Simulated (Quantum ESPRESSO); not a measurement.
Field gradients of Cs2KTlCl6 from a PBE PAW density (pw.x of a modified build of Quantum ESPRESSO, JTH datasets) with the all-electron reconstruction of Petrilli and co-workers. The input of pw.x:

```
&CONTROL
  calculation = 'scf'
  prefix = 'x'
  pseudo_dir = './pseudo'
  outdir = './out'
  tprnfor = .true.
/
&SYSTEM
  ibrav = 0
  nat = 10
  ntyp = 4
  ecutwfc = 50
  ecutrho = 200
  occupations = 'fixed'
  nbnd = 45
/
&ELECTRONS
  conv_thr = 1e-11
/
ATOMIC_SPECIES
K 39.098 K.GGA_PBE-JTH.UPF
Cs 132.905 Cs.GGA_PBE-JTH.UPF
Tl 204.380 Tl.GGA_PBE-JTH.UPF
Cl 35.450 Cl.GGA_PBE-JTH.UPF
CELL_PARAMETERS angstrom
    0.000000000000     5.645440000000     5.645440000000
    5.645440000000     0.000000000000     5.645440000000
    5.645440000000     5.645440000000     0.000000000000
ATOMIC_POSITIONS crystal
K      0.500000000000     0.500000000000     0.500000000000
Cs     0.750000000000     0.750000000000     0.750000000000
Cs     0.250000000000     0.250000000000     0.250000000000
Tl     0.000000000000     0.000000000000     0.000000000000
Cl     0.767540000000     0.232460000000     0.232460000000
Cl     0.232460000000     0.767540000000     0.767540000000
Cl     0.232460000000     0.767540000000     0.232460000000
Cl     0.767540000000     0.232460000000     0.767540000000
Cl     0.232460000000     0.232460000000     0.767540000000
Cl     0.767540000000     0.767540000000     0.232460000000
K_POINTS automatic
4 4 4 0 0 0
```
Geometry: a computed entry of the Materials Project; it was not checked against measured cells. It is Cs2KTlCl6 in Fm-3m; whether this form has been observed was not checked. Stability against distortions was not tested.

Vzz is the sum of three terms, each taken along its main axis: the smooth valence density, the ions (nucleus and frozen core) with the augmentation charges of all other spheres, and the all-electron minus smooth density in the atom's own sphere. The split hangs on the datasets.  Cores are frozen. Against all-electron runs on small test molecules, this scheme's |Vzz| missed by −3 to −9 % on Cl.

```csv
site,smooth valence density,ions and other spheres,own sphere,Vzz (a.u.)
"Cl (atoms 5, 6, 7, 8, 9, 10)",-0.066,0.170,…,…
```

Fill in the missing entries.


- Cl (atoms 5, 6, 7, 8, 9, 10), own sphere: 1.275
- Cl (atoms 5, 6, 7, 8, 9, 10), Vzz (a.u.): 1.380
